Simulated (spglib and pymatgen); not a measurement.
Space group P2₁/c (No. 14); a = 7.8091 Å, b = 3.8577 Å, c = 7.7903 Å, α = γ = 90.00°, β = 90.24°

| atom | site | symmetry | x | y | z |
|---|---|---|---|---|---|
| Er | 4e | 1 | 0.2753 | 0.2105 | 0.1291 |
| S | 4e | 1 | 0.6309 | 0.2377 | 0.1259 |
| S | 4e | 1 | 0.0041 | 0.6611 | 0.1114 |

Q: How many optical modes are there at Γ, of which symmetry, and which show in IR and Raman spectra?

A: Point group 2/m, 12 atoms in the primitive cell, 36 modes. Γ = 9Ag + 9Bg + 9Au + 9Bu. Acoustic: Au + 2Bu. IR active: 8Au + 7Bu. Raman active: 9Ag + 9Bg. Silent: none. (Labels as in phonopy's character tables, standard setting.)

Structure: Materials Project mp-1101873, relaxed with DFT. By spglib and pymatgen, symprec 0.01 Å.
